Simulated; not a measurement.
# AgS (built on the sites of a database entry of CuO): the cell at rest

Aim: bring AgS (built on the sites of a database entry of CuO) to small forces and stress, as phonons need.

Program: an electronic-structure code. Level of theory: DFT LDA, scalar-relativistic, plane waves, PAW. Results are calculated unless marked as measured.

The structure was built from a prototype and need not be the compound's stable phase.

### Step 1. The structure

It takes space group Fm-3m (No. 225, cubic). Conventional cell: a = 4.819 Å, b = 4.819 Å, c = 4.819 Å, α = 90.00°, β = 90.00°, γ = 90.00°. Nearest to Ag lie 6 S at 2.41 Å. Nearest to S lie 6 Ag at 2.41 Å. Farther neighbours and most contacts between anions are not listed.

### Step 2. A coarse first look

First a cheap look: the gap decides the mesh and the occupations, the pressure tells how far the cell has to move.

input.yaml reads:

```yaml
crystal:
  lattice:
    - [0.0, 2.40937, 2.40937]
    - [2.40937, 0.0, 2.40937]
    - [2.40937, 2.40937, 0.0]
  atoms:
    - { symbol: Ag, position: [0.0, 0.0, 0.0] }
    - { symbol: S, position: [0.5, 0.5, 0.5] }
kpoints:
  mp_grid: { grid: [6, 6, 6] }
hamiltonian:
  xc: lda
scf:
  occupations: { method: gaussian, width: 0.1 }
output:
  forces: true
  stress: true
  eigenvalues: true
```

Command:

```sh
$ dft run input.yaml --threads 8 --pin off --max-ram 14336MiB --backend cpu --events-out ev --progress --plain --runs-dir out
```

Numbers of over 12 decimals in the logs are rounded to 6 here.

The program printed:

```text
Engine: dft, aarch64-unknown-linux-gnu
Pseudopotentials: kind: paw
Pseudopotential: Ag, paw, valence charge 19, recommended cutoff 420 eV (normal), Ag.paw
Pseudopotential: S, paw, valence charge 6, recommended cutoff 420 eV (normal), S.paw
Functional definition: SPW92
  exchange = slater_x
  correlation = pw_c
Crystal: 2 atoms, lattice volume = 27.973 Å³
Basis set: ecut = 420 eV, 537 PW (Γ)
[...]
--- Band table (eV; the first three rows and the last of 16) ---
  k-point 0: bands = [... 9 lower, 10.8480, 14.8838, 14.8838, 14.8838, 20.5242, 26.9446, 26.9446, 26.9446]
  k-point 1: bands = [... 9 lower, 11.0596, 13.7207, 15.7682, 15.7682, 21.8922, 24.8927, 26.3440, 26.3440]
  k-point 2: bands = [... 9 lower, 11.5258, 12.9439, 17.3492, 17.3492, 20.8908, 24.0257, 24.0257, 26.7043]
  k-point 15: bands = [... 9 lower, 12.5182, 12.9341, 12.9422, 13.7958, 20.8641, 24.0249, 26.2620, 27.1767]
[key lines of the parts left out:]
SCF converged after 6 iterations
Free energy (F): -8327.118010 eV
Fermi energy:    16.498143 eV
P = ⅓ Tr σ = 34.2089 GPa (342.089 kbar)
```

Wall time 0.28 s (8 threads of Arm Neoverse V2, shared host); peak memory 0.27 GiB; 0.82 s of CPU time.

This run has no spin polarisation although its electron count is odd.

Numbers from this step:

- pressure: 34.21 GPa
- volume per atom: 13.99 Å³
- gap on the k-mesh: 0 eV

The coarse mesh shows no gap and a pressure of 34.2 GPa.

### Step 3. Rough relaxation

The start is far from rest, so a relaxation with loose tolerances brings it close first.

Edit input.yaml of step 2 so:

```diff
@@ -9,3 +9,3 @@
 kpoints:
-  mp_grid: { grid: [6, 6, 6] }
+  mp_grid: { grid: [8, 8, 8] }
 hamiltonian:
@@ -18 +18,6 @@
   eigenvalues: true
+relax:
+  adjacent_minimum: "off"
+  f_tol: 0.05
+  max_steps: 80
+  cell: { stress_tol: 0.5 }
```

The program printed:

```text
[...]
Crystal: 2 atoms, lattice volume = 27.973 Å³
Basis set: ecut = 420 eV, 537 PW (Γ)
Bands: 17, of which v1, the nominal top of the filled ones, is band 13 counted from 1 (12 counted from 0)
Symmetry: 48 space group operations
[...]
k-points: 29 of 512
[...]
--- Relaxed structure (4 steps of the walk, 4 accepted, 1 SCFs on fresh bases) ---
  F+E_penalty+E_count = -8327.67570010 eV   max|allowed force component| = 1.525e-29 eV/Å   (the final SCF, on the basis selected at the relaxed cell)
  cell:  # Å, volume = 33.5986 Å³
    - [0, 2.561123, 2.561123]
    - [2.561123, 0, 2.561123]
    - [2.561123, 2.561123, 0]
  atoms:
    - { symbol: Ag, position: [0, 0, 0] }
    - { symbol: S, position: [0.500000, 0.500000, 0.500000] }
[key lines of the parts left out:]
SCF converged after 5 iterations
Free energy (F): -8327.675700 eV
Fermi energy:    12.568279 eV
P = ⅓ Tr σ = 0.2128 GPa (2.128 kbar)
```

It took 1.1 s on 8 threads; peak memory 0.31 GiB; 5 s of CPU time.

Relaxation path:

```tsv
step	energy less that of the first step (eV)	largest force component (eV/Å)	pressure (GPa)	volume (Å³)
1	0.0000	0.0000	33.67	27.97
2	-0.4743	0.0000	5.35	32.27
3	-0.4943	0.0000	1.44	33.23
4	-0.4960	0.0000	0.10	33.60
5*	-0.4976	0.0000	0.21	33.60
```

Relaxation steps marked * repeat the geometry before them on a plane-wave basis chosen anew for their cell, so energy and pressure can jump there.

Forces are held to the 48 operations that the run works with; a distortion that breaks them can't arise in this run.

```tsv
conventional cell, symmetrised	before	after	change
a (Å)	4.819	5.122	+6.3 %
b (Å)	4.819	5.122	+6.3 %
c (Å)	4.819	5.122	+6.3 %
volume (Å³/atom)	13.99	16.80	+20.1 %
```

Final coordinates:

```
Ag S
1.0
     0.00000    2.56112    2.56112
     2.56112    0.00000    2.56112
     2.56112    2.56112    0.00000
Ag S
1 1
Cartesian
  0.0000 0.0000 0.0000
  2.5611 2.5611 2.5611
```

Numbers from this step:

- pressure: 0.2128 GPa
- volume per atom: 16.80 Å³

In this step the volume went from 13.99 to 16.80 Å³/atom.

### Step 4. Bringing the structure to rest

Harmonic phonons are second derivatives at a point where the forces vanish, and they are wanted at zero stress, so atoms and cell are relaxed first.

input.yaml reads:

```yaml
crystal:
  lattice:
    - [0.0, 2.5611227555, 2.5611227555]
    - [2.5611227555, 0.0, 2.5611227555]
    - [2.5611227555, 2.5611227555, 0.0]
  atoms:
    - { symbol: Ag, position: [0.0, 0.0, 0.0] }
    - { symbol: S, position: [0.5, 0.5, 0.5] }
kpoints:
  mp_grid: { grid: [12, 12, 12] }
hamiltonian:
  xc: lda
scf:
  occupations: { method: gaussian, width: 0.1 }
output:
  forces: true
  stress: true
  eigenvalues: true
  write_density: true
  write_potential: true
  elf: true
  volumetric_format: npy
relax:
  adjacent_minimum: "off"
  f_tol: 0.005
  max_steps: 80
  cell: { stress_tol: 0.05 }
```

The program printed:

```text
[...]
Crystal: 2 atoms, lattice volume = 33.599 Å³
Basis set: ecut = 420 eV, 645 PW (Γ)
Bands: 17, of which v1, the nominal top of the filled ones, is band 13 counted from 1 (12 counted from 0)
Symmetry: 48 space group operations
[...]
k-points: 72 of 1728
[...]
SCF iter   1: F=—  HF=-8327.684153 eV  |F-HF|=—  |Δ(HF+E_count)|=         —  Δρ=9.48e-3  dr2=2.02e-2  ethr=1.77e-3  ⟨swp⟩=5.0  Hψ=5940  notcnv=0
[...]
SCF iter   6: F=-8327.677771 eV  HF=-8327.677771 eV  |F-HF|=6.99e-9  |Δ(HF+E_count)|=   1.36e-7  Δρ=1.13e-5  dr2=3.70e-8  ethr=4.00e-10  ⟨swp⟩=9.4  Hψ=7814  notcnv=0
SCF 1 converged in 6 iterations: F = -8327.677771 eV  dr2 = 3.70e-8
[...]
relax step   1: F+E_penalty+E_count = -8327.67777129 eV  Δ(F+E_penalty+E_count) = +0.000e0 eV  max|allowed force component| = 2.498e-30 eV/Å  Δτ_max = 0.0000 Å  P = +0.392 GPa  Ω = 33.599 Å³  (6 SCF iters, dr2 threshold 1.00e-7 eV, accepted)
Crystal: 2 atoms, lattice volume = 33.720 Å³
[...]
SCF iter   4: F=-8327.677897 eV  HF=-8327.677897 eV  |F-HF|=8.95e-9  |Δ(HF+E_count)|=   1.95e-7  Δρ=1.30e-5  dr2=3.76e-8  ethr=8.00e-10  ⟨swp⟩=8.8  Hψ=7871  notcnv=0
SCF 2 converged in 4 iterations: F = -8327.677897 eV  dr2 = 3.76e-8
relax step   2: F+E_penalty+E_count = -8327.67789676 eV  Δ(F+E_penalty+E_count) = -1.255e-4 eV  max|allowed force component| = 1.841e-30 eV/Å  Δτ_max = 0.0000 Å  P = -0.023 GPa  Ω = 33.720 Å³  energy of the carried Pulay correction = -1.337e-5 eV  (4 SCF iters, dr2 threshold 2.00e-7 eV, accepted)
[...]
SCF iter   5: F=-8327.677907 eV  HF=-8327.677907 eV  |F-HF|=3.64e-12  |Δ(HF+E_count)|=  3.64e-12  Δρ=9.89e-8  dr2=3.67e-12  ethr=1.00e-12  ⟨swp⟩=5.0  Hψ=4774  notcnv=0
SCF 3 converged in 5 iterations: F = -8327.677907 eV  dr2 = 3.67e-12
relax step   3: F+E_penalty+E_count = -8327.67790699 eV  Δ(F+E_penalty+E_count) = -1.023e-5 eV  max|allowed force component| = 1.512e-30 eV/Å  Δτ_max = 0.0000 Å  P = -0.023 GPa  Ω = 33.720 Å³  stress off target by 2.27e-2 GPa  SCF on the basis re-selected at this cell (its energy is not comparable with the rows above)  (5 SCF iters)
[...]
SCF converged after 5 iterations
Free energy (F): -8327.677907 eV
[...]
Internal energy: -8327.670699 eV  (E = F + TS)
E sigma→0 (E₀):  -8327.674303 eV
Entropy (-TS):   -0.007208 eV (-3.604 meV/atom)
Fermi energy:    12.319761 eV
[...]
--- Stress (GPa, compression-positive) ---
       -0.022738       0.000000       0.000000
        0.000000      -0.022738       0.000000
        0.000000       0.000000      -0.022738
  P = ⅓ Tr σ = -0.0227 GPa (-0.227 kbar)
--- Band table (eV; the first three rows and the last of 72) ---
  k-point 0: bands = [... 9 lower, 7.8703, 11.1705, 11.1705, 11.1705, 15.0697, 22.5899, 22.5899, 22.5899]
  k-point 1: bands = [... 9 lower, 7.9044, 10.7550, 11.3592, 11.3592, 15.5673, 21.7455, 22.5204, 22.5204]
  k-point 2: bands = [... 9 lower, 8.0103, 10.0173, 11.8304, 11.8304, 16.5255, 20.7162, 22.0086, 22.0086]
  k-point 71: bands = [... 9 lower, 9.1315, 9.3838, 9.3838, 10.3023, 17.5801, 20.4852, 20.6406, 20.6406]
--- Relaxed structure (2 steps of the walk, 2 accepted, 1 SCFs on fresh bases) ---
[...]
cell:  # Å, volume = 33.7197 Å³
    - [0, 2.564195, 2.564195]
    - [2.564195, 0, 2.564195]
    - [2.564195, 2.564195, 0]
  atoms:
    - { symbol: Ag, position: [0, 0, 0] }
    - { symbol: S, position: [0.5, 0.5, 0.5] }
```

The job ended after 1.2 s (8 threads; peak memory 0.35 GiB; 6.5 s of CPU time).

Step by step:

```tsv
step	energy less that of the first step (eV)	largest force component (eV/Å)	pressure (GPa)	volume (Å³)
1	0.0000	0.0000	0.39	33.60
2	-0.0001	0.0000	-0.02	33.72
3*	-0.0001	0.0000	-0.02	33.72
```

Relaxation steps marked * repeat the geometry before them on a plane-wave basis chosen anew for their cell, so energy and pressure can jump there.

Forces are held to the 48 operations that the run works with; a distortion that breaks them can't arise in this run.

```tsv
conventional cell, symmetrised	before	after	change
a (Å)	5.122	5.128	+0.1 %
b (Å)	5.122	5.128	+0.1 %
c (Å)	5.122	5.128	+0.1 %
volume (Å³/atom)	16.80	16.86	+0.4 %
```

Final coordinates:

```
Ag S
1.0
     0.00000    2.56419    2.56419
     2.56419    0.00000    2.56419
     2.56419    2.56419    0.00000
Ag S
1 1
Cartesian
  0.0000 0.0000 0.0000
  2.5642 2.5642 2.5642
```

This step gave:

```yaml
pressure: -0.02274 GPa
volume_per_atom: 16.86 Å³
```

Valence density in the ac plane of the conventional cell at fractional y = 0.000, with atoms of Ag and S within 0.2 Å of it. It is the smooth field of the valence electrons, not physical close to the nuclei.

Ten steps, logarithmic in the rise over the least value, from '0' (0 e/Å³) to '9' (18 e/Å³), each cell a mean:
```
98422333331369
75211333321146
32100122210013
21000122100011
32101245310123
33212588631233
13323799852233
33313699842233
33211467521133
22100133210012
21000112100012
53101233210124
86312333321258
98522331332379
```
Columns run along a (5.1 Å), rows up along c (5.1 Å), edges of the conventional cell, whose origin can differ from the input's. Atoms in or near the plane, at fractional coordinates: Ag at (0.00, 0.00), Ag at (0.50, 0.50), S at (0.50, 0.00), S at (0.00, 0.50).

Electrostatic potential energy in the ac plane of the conventional cell at fractional y = 0.000, with atoms of Ag and S within 0.2 Å of it. With pseudopotentials it is smooth inside the atoms' cores, unlike the true potential.

Ten even steps from '0' (-29 eV) to '9' (15 eV), each cell a mean:
```
01588311169730
24799632489853
78999987899987
89999988999999
57999755689986
02798411269841
20587200158721
11697300158831
24898532479963
78999877899998
89999998999998
56899865799975
12698410279841
01587212058720
```
Columns run along a (5.1 Å; values clipped at the 3rd and 97th percentile), rows up along c (5.1 Å), edges of the conventional cell, whose origin can differ from the input's. Atoms in or near the plane, at fractional coordinates: Ag at (0.00, 0.00), Ag at (0.50, 0.50), S at (0.50, 0.00), S at (0.00, 0.50).

ELF in the ac plane of the conventional cell at fractional y = 0.000, with atoms of Ag and S within 0.2 Å of it. It is the smooth field of the valence electrons, not physical close to the nuclei.

Ten even steps from '0' (0.11) to '9' (0.81), each cell a mean:
```
86328942894158
54116999982135
21002688740011
43100122100024
99610133210489
69931467521798
06942589732892
28941588632894
99821355411699
87400112100268
21000244310012
32104899961013
75217986993146
97328920694258
```
Columns run along a (5.1 Å), rows up along c (5.1 Å), edges of the conventional cell, whose origin can differ from the input's. Atoms in or near the plane, at fractional coordinates: Ag at (0.00, 0.00), Ag at (0.50, 0.50), S at (0.50, 0.00), S at (0.00, 0.50).

In this step the volume went from 16.80 to 16.86 Å³/atom.

### Step 5. Relaxing to small forces for the phonons

Phonons need a cell at rest on their own settings, so the relaxation is repeated with tight tolerances on forces and stress on the k mesh and occupations of the first response run.

input.yaml reads:

```yaml
crystal:
  lattice:
    - [0.0, 2.5641949983, 2.5641949983]
    - [2.5641949983, 0.0, 2.5641949983]
    - [2.5641949983, 2.5641949983, 0.0]
  atoms:
    - { symbol: Ag, position: [0.0, 0.0, 0.0] }
    - { symbol: S, position: [0.5, 0.5, 0.5] }
kpoints:
  mp_grid: { grid: [12, 12, 12] }
hamiltonian:
  xc: lda
scf:
  occupations: { method: methfessel_paxton, width: 0.15 }
output:
  forces: true
  stress: true
  eigenvalues: true
relax:
  adjacent_minimum: "off"
  f_tol: 0.001
  max_steps: 60
  cell: { stress_tol: 0.01 }
```

The program printed:

```text
[...]
Crystal: 2 atoms, lattice volume = 33.720 Å³
Basis set: ecut = 420 eV, 645 PW (Γ)
Bands: 17, of which v1, the nominal top of the filled ones, is band 13 counted from 1 (12 counted from 0)
Symmetry: 48 space group operations
[...]
k-points: 72 of 1728
[...]
k-point 71: bands = [... 9 lower, 9.1384, 9.3898, 9.3898, 10.3085, 17.5886, 20.4933, 20.6479, 20.6479]
--- Relaxed structure (2 steps of the walk, 2 accepted, 1 SCFs on fresh bases) ---
[...]
cell:  # Å, volume = 33.7077 Å³
    - [0, 2.563891, 2.563891]
    - [2.563891, 0, 2.563891]
    - [2.563891, 2.563891, 0]
  atoms:
    - { symbol: Ag, position: [0, 0, 0] }
    - { symbol: S, position: [0.5, 0.5, 0.5] }
[key lines of the parts left out:]
SCF converged after 5 iterations
Free energy (F): -8327.674560 eV
Fermi energy:    12.324147 eV
P = ⅓ Tr σ = 0.0023 GPa (0.023 kbar)
```

The job ended after 1.1 s (8 threads; peak memory 0.35 GiB; 6 s of CPU time).

Little changed from the start: no atom moved by 0.005 Å and no cell edge by 0.1 %.

Numbers from this step:

| Item | Value |
| --- | --- |
| pressure | 0.002341 GPa |
| volume per atom | 16.85 Å³ |

The forces vanish by symmetry and the pressure is 0.002 GPa, within the tolerances set. The cell now holds 16.85 Å³/atom.

### Step 6. Outcome

* space group after relaxation (within 0.01 Å): Fm-3m
* lattice constant a: 5.128 Å
* lattice constant b: 5.128 Å
* lattice constant c: 5.128 Å
* volume per atom: 16.9 Å³

**Reading.** The forces vanish by symmetry and the pressure is 0.002 GPa, within the tolerances set. The cell now holds 16.85 Å³/atom. The relaxation keeps the symmetry of its start, so it says nothing on stability against lower symmetry. The runs are without spin polarisation, although the cell has an odd electron count. The starting cell was built on a prototype and not taken from a measurement, so the phase need not exist.

[Logs are printed without paths, hosts, clocks, repeated set-up lines and the standing remarks that a program may print on its own settings, such as how far it seeks lower states.]

[Hosts, paths, dates, database ids (printed as entryN), source tags and the programs' standing remarks are cut or masked in the printed files.]
